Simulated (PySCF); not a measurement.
Gas-phase reaction: 2 HBNH + 2 BF2 = N2 + 2 F2 + 4 BH

Method: PySCF energies (xtb for GFN2) plus ideal-gas RRHO corrections (1 bar). † marks an energy on the PBE0/def2-TZVP geometry and frequencies; other levels use their own. CCSD(T) freezes the core. Open shells (unrestricted): BF2 (multiplicity 2); the rest are closed-shell singlets. GFN2 has no spin-polarisation term. HBNH: computed as isolated molecules; such fragments, hydroxides, amides, oligomers or adducts are transient or little studied in the gas. CCSD(T) isn't extrapolated to the basis-set limit.

PBE0/def2-QZVP† gives ΔH°(298 K) = 2816 kJ.

### Question
What do LDA/def2-TZVP†, GFN2-xTB, CCSD(T)/def2-SVP† give?

### Answer
LDA/def2-TZVP†: 3010 kJ; GFN2-xTB: 2765 kJ; CCSD(T)/def2-SVP†: 2630 kJ. For scale, ΔH°(298 K) is 2816 kJ at this level, 2696 kJ at ωB97M-V/def2-TZVP†, and runs from 2611 to 3010 kJ over the 20 levels computed.
